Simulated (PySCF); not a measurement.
Gas-phase reaction: GeH2 + 2 HCl → GeH2Cl2 + 2 H

Method: PySCF energies (xtb for GFN2) plus ideal-gas RRHO corrections (1 bar). † marks an energy on the PBE0/def2-TZVP geometry and frequencies; other levels use their own. CCSD(T) freezes the core. Open shells (unrestricted): H (multiplicity 2); the rest are closed-shell singlets. GFN2 has no spin-polarisation term. B3LYP is the form with VWN-RPA correlation. Ge: all electrons, no relativistic terms. GeH2: computed as isolated molecules; such fragments, hydroxides, amides, oligomers or adducts are transient or little studied in the gas. CCSD(T) isn't extrapolated to the basis-set limit; its ΔH°(298 K) is 144.9 kJ in def2-SVP and 147.0 kJ in def2-TZVPP. The harmonic model lacks anharmonicity and excited electronic states, which grow with temperature; levels with a mode under 35 cm⁻¹ are left out.

ΔH° and ΔS° at 298 K: B3LYP/def2-TZVP† 174 kJ, -64 J/K; BLYP/def2-TZVP† 185 kJ, -64 J/K; CCSD(T)/def2-TZVPP† 147 kJ, -64 J/K; GFN2-xTB 245 kJ, -60 J/K.

With the heat capacities included, give log10 K (1 bar) at 1000, 1400, 1600, 2000, 2500 K from B3LYP/def2-TZVP†, BLYP/def2-TZVP†, CCSD(T)/def2-TZVPP†, GFN2-xTB.


```json
[
 {"T (K)": "1000", "B3LYP/def2-TZVP†": "-11.8", "BLYP/def2-TZVP†": "-12.4", "CCSD(T)/def2-TZVPP†": "-10.4", "GFN2-xTB": "-15.3"},
 {"T (K)": "1400", "B3LYP/def2-TZVP†": "-8.9", "BLYP/def2-TZVP†": "-9.3", "CCSD(T)/def2-TZVPP†": "-7.9", "GFN2-xTB": "-11.3"},
 {"T (K)": "1600", "B3LYP/def2-TZVP†": "-7.9", "BLYP/def2-TZVP†": "-8.3", "CCSD(T)/def2-TZVPP†": "-7.1", "GFN2-xTB": "-10.0"},
 {"T (K)": "2000", "B3LYP/def2-TZVP†": "-6.6", "BLYP/def2-TZVP†": "-6.9", "CCSD(T)/def2-TZVPP†": "-5.9", "GFN2-xTB": "-8.2"},
 {"T (K)": "2500", "B3LYP/def2-TZVP†": "-5.4", "BLYP/def2-TZVP†": "-5.7", "CCSD(T)/def2-TZVPP†": "-4.9", "GFN2-xTB": "-6.7"}
]
```
